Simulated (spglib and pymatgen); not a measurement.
Simulated powder pattern, Co Kα, λ = 1.79026 Å (kinematic, ideal powder, no thermal factors, no anomalous dispersion; the 14 strongest lines at most, above 1 %, up to 2θ = 90°):

```json
[
 {"2θ (°)": "26.40", "I/Imax (%)": "5.0"},
 {"2θ (°)": "31.18", "I/Imax (%)": "29"},
 {"2θ (°)": "36.65", "I/Imax (%)": "100"},
 {"2θ (°)": "41.30", "I/Imax (%)": "55"},
 {"2θ (°)": "48.95", "I/Imax (%)": "41"},
 {"2θ (°)": "53.50", "I/Imax (%)": "28"},
 {"2θ (°)": "59.19", "I/Imax (%)": "9.7"},
 {"2θ (°)": "65.93", "I/Imax (%)": "29"},
 {"2θ (°)": "71.74", "I/Imax (%)": "13"},
 {"2θ (°)": "75.43", "I/Imax (%)": "21"},
 {"2θ (°)": "79.83", "I/Imax (%)": "9.9"},
 {"2θ (°)": "83.36", "I/Imax (%)": "20"},
 {"2θ (°)": "86.30", "I/Imax (%)": "7.2"},
 {"2θ (°)": "87.54", "I/Imax (%)": "4.3"}
]
```

**Question.** To which candidate does the pattern belong?
A. La2O3, P-3m1 (No. 164), a = b = 3.9308 Å, c = 6.1120 Å, α = β = 90.00°, γ = 120.00°
B. LaGe2, I4₁/amd, origin choice 1 (No. 141), a = b = 4.3210 Å, c = 15.6811 Å, α = β = γ = 90.00°
C. La3Ge5, Fdd2 (No. 43), a = 6.1052 Å, b = 18.2502 Å, c = 14.3792 Å, α = β = γ = 90.00°
D. LaAs2, P2₁/c (No. 14), a = 4.2601 Å, b = 6.9821 Å, c = 10.7274 Å, α = γ = 90.00°, β = 106.65°

**Answer.** B, LaGe2, I4₁/amd, origin choice 1 (No. 141), a = b = 4.3210 Å, c = 15.6811 Å, α = β = γ = 90.00°

Other candidates: LaAs2, DFT-relaxed, Materials Project mp-1102055; La2O3, DFT-relaxed, Materials Project mp-1968; La3Ge5, DFT-relaxed, Materials Project mp-1211671.

Structure: Materials Project mp-19761, relaxed with DFT. Worked out with spglib and pymatgen to 0.01 Å.
